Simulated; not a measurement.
**Relaxation of the atoms of SiS2 (Ibam, 6 atoms in the cell) at several settings**

```
SiS2
1.0
   -2.87469     4.91045     2.77435
    2.87469    -4.91045     2.77435
    2.87469     4.91045    -2.77435
Si S
2 4
Cartesian
  0.00000   0.00000   4.16153
  0.00000   0.00000   1.38718
  1.71653   3.77859   2.77435
  1.15816   1.13186   0.00000
  1.71653   6.04231   0.00000
  1.15816  -1.13186   2.77435
```

Base: PBEsol, PAW files made with PBE run with an electronic-structure code. Its settings: kpoints.mp_grid.grid = 4 4 4; hamiltonian.xc = pbesol; hamiltonian.pseudopotentials = {kind: paw} (the program's default PAW files); scf.occupations.method = fixed. Starting volume 26.11 Å³ per atom.

Each line gives the change from the base single point and the result:

- atoms moved at random; relax: default → atoms; relax.f_tol: default → 0.1 eV/Å: pressure -0.15 GPa; largest force (vector length) 0.036 eV/Å; relaxation steps 4; free energy against the base single point -0.6 meV/atom.
- atoms moved at random; relax: default → atoms; relax.f_tol: default → 0.005 eV/Å: pressure -0.07 GPa; largest force (vector length) 0.005 eV/Å; relaxation steps 6; free energy against the base single point -0.6 meV/atom.
- atoms moved at random; scf.convergence.dr2_threshold: default (1e-07 eV) → 0.001 eV; relax: default → atoms; relax.f_tol: default → 0.03 eV/Å: pressure -0.06 GPa; largest force (vector length) 0.008 eV/Å; relaxation steps 4; free energy against the base single point -0.6 meV/atom.

The starting cell comes from a database of computed structures (which also holds hypothetical and non-ambient phases and stackings), without a prior relaxation at this level. The program's pressure includes its estimate of the finite-basis (Pulay) stress.

Keys are those of the program.
